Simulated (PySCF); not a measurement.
dichlorodifluoromethane (CCl2F2), SMILES ClC(F)(Cl)F.

The structure is a stationary point at B3LYP-D3(BJ)/def2-SVP.

Method: M06-2X/def2-TZVP run with PySCF.

Gas-phase values at a fixed geometry.

Computed frontier levels, gap, dipole moment and polarisability:
The highest occupied level comes out as -10.87 eV. The lowest empty level comes out as 0.16 eV, the orbital gap is 11.02 eV and the dipole moment is 0.091 e·Å. The quadrupole, principal values (traceless, Buckingham form, about the centre of nuclear charge) comes out as -1.79, -0.36, 2.15 D·Å, the mean static polarisability is 37.6 bohr³ (5.58 Å³) and the polarisability, principal values is 30.0, 35.3, 47.7 bohr³.
